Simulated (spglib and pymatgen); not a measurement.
Total pair distribution g(r) of the ideal crystal, all pairs weighted alike, broadened by a Gaussian of σ = 0.08 Å:

(r (Å), g(r)): (2.5, 0.00); (2.6, 0.01); (2.7, 0.34); (2.8, 1.97); (2.9, 2.44); (3.0, 1.03); (3.1, 2.20); (3.2, 3.50); (3.3, 2.15); (3.4, 0.41); (3.5, 0.02); (3.6, 0.04); (3.7, 0.26); (3.8, 0.37); (3.9, 0.22); (4.0, 0.83); (4.1, 2.10); (4.2, 3.30); (4.3, 3.14); (4.4, 2.64); (4.5, 1.43); (4.6, 0.67); (4.7, 0.22); (4.8, 0.02); (4.9, 0.00); (5.0, 0.10); (5.1, 0.68); (5.2, 1.53); (5.3, 2.04); (5.4, 1.44); (5.5, 0.50); (5.6, 0.15); (5.7, 0.32); (5.8, 0.29); (5.9, 0.33); (6.0, 0.49)

Task: Pick the candidate that matches the pair distribution.
(A) LaSi2Ru3, P6/mmm (No. 191), a = b = 5.7993 Å, c = 3.4923 Å, α = β = 90.00°, γ = 120.00°
(B) La2Ge5Ru3, Ibam (No. 72), a = 10.0651 Å, b = 12.6136 Å, c = 5.9514 Å, α = β = γ = 90.00°
(C) La(P3Ru)4, Im-3 (No. 204), a = b = c = 8.0797 Å, α = β = γ = 90.00°
(D) La3RuBr3, I4₁32 (No. 214), a = b = c = 12.2129 Å, α = β = γ = 90.00°

Result: D, La3RuBr3, I4₁32 (No. 214), a = b = c = 12.2129 Å, α = β = γ = 90.00°

Other candidates: LaSi2Ru3, DFT-relaxed, Materials Project mp-569482; La(P3Ru)4, DFT-relaxed, Materials Project mp-15727; La2Ge5Ru3, DFT-relaxed, Materials Project mp-621852.

Structure: Materials Project mp-1192912, relaxed with DFT. Worked out with spglib and pymatgen to 0.01 Å.
